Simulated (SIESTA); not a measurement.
SIESTA 5.4.2, DFT, PBE, numerical atomic orbitals DZP, PseudoDojo PBE standard norm-conserving (rewritten from UPF to PSML): RbCaBr3 (from the phase in space group 62, mp-998536) (Ca4Br12Rb4), 20 atoms. Basis and mesh were picked for this test and aren't claimed converged.

```json
{
  "cell": "9.69, 4.38, 16.09 Å; 90, 90, 90°",
  "task": "scf",
  "k mesh": "2×6×2",
  "PAO.BasisSize": "DZP",
  "PAO.EnergyShift": "0.01 Ry",
  "MeshCutoff": "300 Ry",
  "ElectronicTemperature": "300 K",
  "MaxSCFIterations": "200",
  "SCF.DM.Tolerance": "0.0001",
  "Diag.ParallelOverK": "true",
  "SolutionMethod": "diagon (default)",
  "Diag.Algorithm": "Divide-and-Conquer (default)",
  "SCF.H.Tolerance": "0.001 eV (default)",
  "k-points": "16",
  "basis_orbitals": "228",
  "electrons": "160",
  "real_space_mesh": "108×48×180"
}
```

Settings of this run: SCF.Mixer.Method = linear, SCF.Mixer.Weight = 0.25, SCF.Mixer.History = 6, SCF.Mix.First = true, SCF.Mixer.Restart = 0, SCF.Mix = Hamiltonian; 2 ranks.

```tsv
iteration	FreeEng (eV)	dDmax	dHmax (eV)
1	-12311.608719	1.515759	3.740613
2	-12312.389725	0.047020	2.319165
3	-12312.634391	0.029607	1.499245
4	-12312.722784	0.019147	0.995729
5	-12312.757990	0.012607	0.672427
6	-12312.772951	0.008402	0.458759
7	-12312.779588	0.005647	0.314999
8	-12312.782618	0.003818	0.217204
9	-12312.784028	0.002592	0.150212
10	-12312.784694	0.001766	0.104111
11	-12312.785011	0.001206	0.072286
12	-12312.785163	0.000825	0.050264
13	-12312.785237	0.000565	0.034997
14	-12312.785273	0.000388	0.024397
15	-12312.785290	0.000267	0.017027
16	-12312.785299	0.000184	0.011897
17	-12312.785303	0.000127	0.008322
18	-12312.785306	0.000087	0.005828
19	-12312.785307	0.000070	0.004086
20	-12312.785307	0.000056	0.002869
21	-12312.785308	0.000044	0.002016
22	-12312.785308	0.000035	0.001419
23	-12312.785308	0.000027	0.001005
24	-12312.785308	0.000021	0.000713
```

It converged after 24 SCF iterations.

### Question
Which change of one setting makes this cycle converge in far fewer steps?

### Answer
Several could match; the one computed here: SCF.Mixer.Method = Pulay (9 SCF iterations) or SCF.Mixer.Method = Broyden (11 SCF iterations), all else kept. The first change moves the result by: energy equal as printed, forces (largest component) 0.035 meV/Å, pressure under 0.001 GPa. Counts are of single runs.
